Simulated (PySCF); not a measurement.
Gas-phase reaction: 2 SiH3 + CH3CCl3 ⇌ H3SiSiCl3 + C2H6

Energies from PySCF, thermal terms from the rigid-rotor harmonic-oscillator model, ideal gas at 1 bar. † marks an energy on the PBE0/def2-TZVP geometry and frequencies; other levels use their own. MP2 and CCSD(T) freeze the core. 6-31G* has spherical d functions here. Open shells (unrestricted): SiH3 (multiplicity 2); the rest are closed-shell singlets. H3SiSiCl3: computed as isolated molecules; such fragments, hydroxides, amides, oligomers or adducts are transient or little studied in the gas. MP2 isn't extrapolated to the basis-set limit. CCSD(T) isn't extrapolated to the basis-set limit.

```csv
level,"ΔH°(298 K), kJ"
CCSD(T)/def2-SVP†,-728
HF/6-31G*,(withheld)
MP2/def2-SVP†,-739
MP2/def2-TZVPP†,-777
PBE/def2-TZVP†,(withheld)
PBE0/def2-QZVP†,-766
r2SCAN/def2-TZVP†,(withheld)
```

Task: What belongs in the gaps?

Result: 
- HF/6-31G*, ΔH°(298 K), kJ: -703
- PBE/def2-TZVP†, ΔH°(298 K), kJ: -747
- r2SCAN/def2-TZVP†, ΔH°(298 K), kJ: -760
